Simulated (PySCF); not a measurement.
Gas-phase reaction: 3 I₂ + 2 BH₃ → 2 BI₃ + 3 H₂

Computed with PySCF and rigid-rotor harmonic-oscillator thermochemistry at 1 bar. † marks an energy on the PBE0/def2-TZVP geometry and frequencies; other levels use their own. MP2 and CCSD(T) freeze the core. All species are closed-shell singlets. B3LYP is the form with VWN-RPA correlation. I: scalar-relativistic def2 core potential, no spin-orbit coupling. MP2 isn't extrapolated to the basis-set limit; its ΔH°(298 K) is -447.2 kJ in def2-SVP and -470.0 kJ in def2-TZVPP. CCSD(T) isn't extrapolated to the basis-set limit; its ΔH°(298 K) is -393.9 kJ in def2-SVP and -396.5 kJ in def2-TZVPP. The harmonic model lacks anharmonicity and excited electronic states, which grow with temperature; levels with a mode under 35 cm⁻¹ are left out. Soft modes under 120 cm⁻¹ make the harmonic entropy rough for BI₃.

ΔH° and ΔS° at 298 K: B3LYP/def2-TZVP† -285 kJ, -67 J/K; BLYP/def2-TZVP† -290 kJ, -67 J/K; CCSD(T)/def2-TZVPP† -397 kJ, -67 J/K; M06-2X/def2-TZVP† -336 kJ, -67 J/K; MP2/def2-SVP† -447 kJ, -67 J/K; PBE/def2-SVP -404 kJ, -67 J/K.

Task: With the heat capacities included, give log10 K (1 bar) at 1000, 1400, 1600, 1800, 2500 K from B3LYP/def2-TZVP†, BLYP/def2-TZVP†, CCSD(T)/def2-TZVPP†, M06-2X/def2-TZVP†, MP2/def2-SVP†, PBE/def2-SVP.

Result: 
```tsv
T (K)	B3LYP/def2-TZVP†	BLYP/def2-TZVP†	CCSD(T)/def2-TZVPP†	M06-2X/def2-TZVP†	MP2/def2-SVP†	PBE/def2-SVP
1000	12.5	12.7	18.3	15.2	21.0	18.7
1400	8.6	8.8	12.8	10.5	14.7	13.0
1600	7.4	7.6	11.1	9.1	12.7	11.3
1800	6.5	6.6	9.8	8.0	11.2	9.9
2500	4.4	4.5	6.8	5.5	7.8	6.8
```
